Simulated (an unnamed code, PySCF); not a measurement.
Gas-phase reaction in SMILES: CCC[C@H](C)O → [CH2][C@H](O)CCC + H atom (the C-H bond at the site shown breaks; other sites are not compared here)
Each molecule is optimised on its own at B3LYP-D3(BJ)/def2-TZVP (unnamed code), one conformer each, not searched for the lowest. Frequencies are from the unnamed code or PySCF.

Quantity: bond dissociation energy (0 K, with B3LYP-D3(BJ) harmonic zero-point energies), in kcal/mol. Correlated levels leave the core frozen unless marked. Open shells are spin-unrestricted. Spin-orbit coupling is left out. No relativistic terms. Basis-set limits of correlation are two-point, X^-3; Hartree-Fock from the larger set. The bracket is a focal-point correction in the basis named.

Level to compare with: RI-MP2/CBS(cc-pVTZ,cc-pVQZ)+[CCSD(T)-MP2]/cc-pVTZ (unnamed code), 101.2 kcal/mol. It is a level with limits of its own, and the differences hold the functionals' basis error too.

### Question
Rank these functionals by how close they come to RI-MP2/CBS(cc-pVTZ,cc-pVQZ)+[CCSD(T)-MP2]/cc-pVTZ, closest first: CAM-B3LYP/def2-TZVPD (unnamed code); LC-wPBE/def2-TZVPD (unnamed code); r2SCANh/def2-TZVPD (unnamed code).

### Answer
CAM-B3LYP/def2-TZVPD (range-separated hybrid, 98.5 kcal/mol, difference -2.7), LC-wPBE/def2-TZVPD (range-separated hybrid, 96.3 kcal/mol, difference -4.9), r2SCANh/def2-TZVPD (hybrid meta-GGA, 94.8 kcal/mol, difference -6.4)
